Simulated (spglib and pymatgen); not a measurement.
Simulated powder pattern, Fe Kα, λ = 1.93735 Å (kinematic, ideal powder, no thermal factors, no anomalous dispersion; the 14 strongest lines at most, above 1 %, up to 2θ = 90°):

| 2θ (°) | I/Imax (%) |
|---|---|
| 30.49 | 35 |
| 35.18 | 40 |
| 38.86 | 36 |
| 40.36 | 100 |
| 42.75 | 95 |
| 43.67 | 71 |
| 46.25 | 22 |
| 58.01 | 17 |
| 60.62 | 16 |
| 66.27 | 19 |
| 67.99 | 27 |
| 69.37 | 13 |
| 77.64 | 23 |
| 81.18 | 16 |

Q: To which candidate does the pattern belong?
(A) Y2Se3, Fddd, origin choice 1 (No. 70), a = 8.2262 Å, b = 11.5296 Å, c = 24.5293 Å, α = β = γ = 90.00°
(B) Y3Al2, P4₂/mnm (No. 136), a = b = 8.2363 Å, c = 7.6781 Å, α = β = γ = 90.00°
(C) AlN, F-43m (No. 216), a = b = c = 4.3680 Å, α = β = γ = 90.00°
(D) Y2Fe17, R-3m, hexagonal axes (No. 166), a = b = 8.5495 Å, c = 12.3277 Å, α = β = 90.00°, γ = 120.00°

A: B, Y3Al2, P4₂/mnm (No. 136), a = b = 8.2363 Å, c = 7.6781 Å, α = β = γ = 90.00°

Other candidates: Y2Se3, DFT-relaxed, Materials Project mp-1105821; AlN, DFT-relaxed, Materials Project mp-1700; Y2Fe17, DFT-relaxed, Materials Project mp-1105569.

Structure: Materials Project mp-16723, relaxed with DFT. Analysis: spglib and pymatgen, 0.01 Å.
